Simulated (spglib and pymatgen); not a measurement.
Given:

```
MnNi(BiO3)2
1.0
    5.44189     0.00000     0.00000
    0.00000     5.66116     0.00000
   -5.40629     0.00000     7.76456
Mn Ni Bi O
2 2 4 12
Cartesian
  0.00000   2.83058   0.00000
 -2.70314   0.00000   3.88228
  2.72094   0.00000   0.00000
  0.01780   2.83058   3.88228
 -2.63977   3.15078   5.82311
  2.67537   2.51038   1.94145
 -0.02777   0.32020   5.82373
  0.06337   5.34096   1.94083
  1.71004   4.02893   3.53334
 -1.67444   1.63223   4.23122
  1.02870   1.19835   0.34894
 -0.99310   4.46281   7.41562
  1.58509   3.92420   0.33799
 -1.54948   1.73696   7.42657
  1.15366   1.09362   3.54429
 -1.11806   4.56754   4.22027
 -3.18913   5.51171   5.76301
  3.22474   0.14945   2.00155
  0.52159   2.68113   5.88383
 -0.48599   2.98003   1.88073
```

**Question.** What is the symmetry of this crystal? Give space group, standard cell and sites.

**Answer.** Monoclinic, point group 2/m, Pearson symbol mP20; the primitive cell holds 20 atoms. Sites, in one of the equivalent choices of origin:

Space group P2₁/c (No. 14); a = 5.442 Å, b = 5.661 Å, c = 9.461 Å, α = γ = 90.00°, β = 124.85°

| atom | site | symmetry | x | y | z |
|---|---|---|---|---|---|
| Mn | 2c | -1 | 0.0000 | 0.0000 | 0.5000 |
| Ni | 2b | -1 | 0.5000 | 0.5000 | 0.5000 |
| Bi | 4e | 1 | 0.7400 | 0.4434 | 0.2500 |
| O | 4e | 1 | 0.2337 | 0.2117 | 0.0449 |
| O | 4e | 1 | 0.3345 | 0.6932 | 0.0435 |
| O | 4e | 1 | 0.1513 | 0.5264 | 0.2422 |

Structure: Materials Project mp-555839, relaxed with DFT. Analysis: spglib and pymatgen, 0.01 Å.
